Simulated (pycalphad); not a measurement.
Source of the numbers: pycalphad with the COST 507 light-alloy database (1999); pressure 1 atm. The database dates from 1999; later assessments differ in places, in temperatures and in the compounds included. The system is extrapolated from its subsystems; higher-order compounds may be missing. Amounts are mole fractions of atoms.

Problem. Give the equilibrium state of Mg-15.02Al-20.02Zn-2.211Cu (wt.%) at 500 K.

Solution. HCP_A3, fraction 0.496, with 2.6 Al, 2.1 Zn, <0.01 Cu wt.%; PHI, fraction 0.414, with 20.9 Al, 39.1 Zn, no Cu wt.%; TAU, fraction 0.088, with 41.1 Al, 4.4 Zn, 22.6 Cu wt.%; QPHASE, fraction 0.002, with 36.0 Al, no Zn, 36.3 Cu wt.%.

Problem. Give the equilibrium state of Mg-15.02Al-20.02Zn-2.211Cu (wt.%) at 400 K.

Solution. HCP_A3, fraction 0.475, with 1.1 Al, 0.89 Zn, <0.01 Cu wt.%; PHI, fraction 0.437, with 21.1 Al, 38.8 Zn, no Cu wt.%; TAU, fraction 0.089, with 42.9 Al, 1.6 Zn, 23.6 Cu wt.%.

Database names, with the compositions (at.%) that they take in these runs: PHI: Mg 55 Al 26 Zn 19; QPHASE: Al 44 Mg 38 Cu 19; TAU: Al 44-49 Mg 40-42 Cu 9-11 Zn 0-5. HCP_A3 is hcp. An entry "none" or "no" means that the model of the phase leaves that element out.
